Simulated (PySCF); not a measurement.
Input file for PySCF: R-HF/STO-3G on H4Si2 (SMILES [SiH2]=[SiH2]), a point of a bond scan (R = 1.943 Å).

```python
from pyscf import gto, scf, dft, mp
from pyscf.data.elements import chemcore

mol = gto.M(
    atom='''
    Si   -1.06324955   -0.03368643    0.18321606
    Si    0.85059964    0.02694914   -0.14657285
    H    -1.87855913    1.17243647   -0.07377181
    H    -1.80226870   -1.28606454   -0.08306329
    H     1.66590922   -1.17917376    0.11041502
    H     1.58961879    1.27932725    0.11970650
    ''',
    basis='sto-3g',
    charge=0, spin=0, verbose=3, max_memory=1800)
mf = scf.RHF(mol)
mf.conv_tol = 1e-8
mf.max_cycle = 100
mf.kernel()
if not mf.converged:
    mf = mf.newton().run(mf.mo_coeff, mf.mo_occ)
```

Task: What total energy does the run end on?

Result: -573.4061 hartree.
